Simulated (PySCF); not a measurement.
Gas-phase reaction: 2 SiF(OH)3 + c-Si3H6 → H3SiOH + 3 H2SiO + SiF2(OH)2

Method: PySCF energies plus ideal-gas RRHO corrections (1 bar). † marks an energy on the PBE0/def2-TZVP geometry and frequencies; other levels use their own. CCSD(T) freezes the core. 6-31G* has spherical d functions here. All species are closed-shell singlets. B3LYP is the form with VWN-RPA correlation. No R ln 2 is added for the mirror-image form of SiF(OH)3, SiF2(OH)2. SiF(OH)3, c-Si3H6, H3SiOH, H2SiO, SiF2(OH)2: computed as isolated molecules; such fragments, hydroxides, amides, oligomers or adducts are transient or little studied in the gas. CCSD(T) isn't extrapolated to the basis-set limit; its ΔH°(298 K) is 484.6 kJ in def2-SVP and 492.2 kJ in def2-TZVPP. The harmonic model lacks anharmonicity and excited electronic states, which grow with temperature; levels with a mode under 35 cm⁻¹ are left out. Internal rotation in SiF(OH)3, H3SiOH, SiF2(OH)2 is treated as a harmonic vibration of one conformer, which makes the entropy rough. Warning, large T1 diagnostic: H2SiO (CCSD(T)/def2-TZVPP†). Warning, point group unlike the PBE0 one: SiF(OH)3 (B3LYP/6-31G*).

ΔH° and ΔS° at 298 K: B3LYP/6-31G* 433 kJ, 295 J/K; BLYP/def2-TZVP† 364 kJ, 326 J/K; CCSD(T)/def2-TZVPP† 492 kJ, 326 J/K; HF/def2-TZVP† 494 kJ, 326 J/K; PBE/def2-TZVP† 481 kJ, 326 J/K; PBE0/def2-SVP† 586 kJ, 326 J/K.

**Question.** With the heat capacities included, give log10 K (1 bar) at 600, 1000, 1200, 1600, 2500 K from B3LYP/6-31G*, BLYP/def2-TZVP†, CCSD(T)/def2-TZVPP†, HF/def2-TZVP†, PBE/def2-TZVP†, PBE0/def2-SVP†.

**Answer.** 
```tsv
T (K)	B3LYP/6-31G*	BLYP/def2-TZVP†	CCSD(T)/def2-TZVPP†	HF/def2-TZVP†	PBE/def2-TZVP†	PBE0/def2-SVP†
600	-22.7	-15.1	-26.2	-26.4	-25.2	-34.4
1000	-8.3	-3.0	-9.7	-9.8	-9.1	-14.6
1200	-4.7	-0.1	-5.7	-5.8	-5.2	-9.8
1600	-0.4	3.5	-0.7	-0.8	-0.3	-3.8
2500	4.0	7.1	4.5	4.4	4.7	2.5
```
